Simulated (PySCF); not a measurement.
Gas-phase reaction: SiCl4 + O ⇌ SiOCl2 + 2 Cl

Energies from PySCF, thermal terms from the rigid-rotor harmonic-oscillator model, ideal gas at 1 bar. † marks an energy on the PBE0/def2-TZVP geometry and frequencies. MP2 freezes the core. Open shells (unrestricted): O (multiplicity 3, electronic degeneracy 9), Cl (multiplicity 2, electronic degeneracy 6); the rest are closed-shell singlets. Spin-orbit splitting is ignored; it lowers the true energy and changes the entropy of O, Cl. SiOCl2: computed as isolated molecules; such fragments, hydroxides, amides, oligomers or adducts are transient or little studied in the gas. MP2 isn't extrapolated to the basis-set limit; its ΔH°(298 K) is 193.1 kJ in def2-SVP and 194.2 kJ in def2-TZVPP. The harmonic model lacks anharmonicity and excited electronic states, which grow with temperature; levels with a mode under 35 cm⁻¹ are left out.

```csv
level,"ΔE electronic, kJ","ΔH°(298 K), kJ","ΔS°(298 K), J/K","ΔG°(1400 K), kJ"
MP2/def2-SVP†,192,193,144,-3
PBE/def2-TZVP†,170,171,144,-25
PBE0/def2-QZVP†,210,211,144,15
PBE0/def2-SVP†,232,233,144,37
r2SCAN/def2-TZVP†,205,206,144,10
```
ΔH° is lowest at PBE/def2-TZVP† and highest at PBE0/def2-SVP†. No reference value is set beside these.
